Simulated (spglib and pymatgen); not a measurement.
This cell was written in a non-standard basis with a shifted origin.

```xyz
9
Lattice="-1.9669 -0.2953 5.1940 -2.2791 -8.0944 -4.2812 -0.3468 -4.4243 8.5496" Properties=species:S:1:pos:R:3 pbc="T T T"
Sb    -0.4617    -2.6581     2.2577
Sb    -2.5453    -7.4402    -0.3015
Sn    -1.7090    -7.6704     6.0433
Sn    -1.5918    -6.1755     3.1547
Sn    -0.5955    -4.1442     5.0979
Sn    -2.6425    -8.9011     2.5532
Zr    -1.4771    -4.7128     0.3282
Zr    -2.7924   -10.4199     5.3820
Zr    -0.3302    -1.1532    -0.5759
```

### Question
Determine the space group and list the independent atoms.

### Answer
Monoclinic, point group 2, Pearson symbol mS18; the primitive cell holds 9 atoms. Sites, in one of the equivalent choices of origin:

Space group C2 (No. 5); a = 5.563 Å, b = 9.633 Å, c = 7.651 Å, α = γ = 90.00°, β = 90.29°

```csv
atom,site,symmetry,x,y,z
Zr,4c,1,0.2433,0.7477,0.1627
Zr,2b,2,0.5000,0.0050,0.5000
Sn,2b,2,0.5000,0.3356,0.5000
Sn,4c,1,0.2461,0.4141,0.1703
Sn,2b,2,0.5000,0.6735,0.5000
Sb,4c,1,0.2462,0.0811,0.1672
```

The structure is the DFT-relaxed one (GGA, GGA+U or r2SCAN) of Materials Project entry mp-1215570. Worked out with spglib and pymatgen to 0.01 Å.
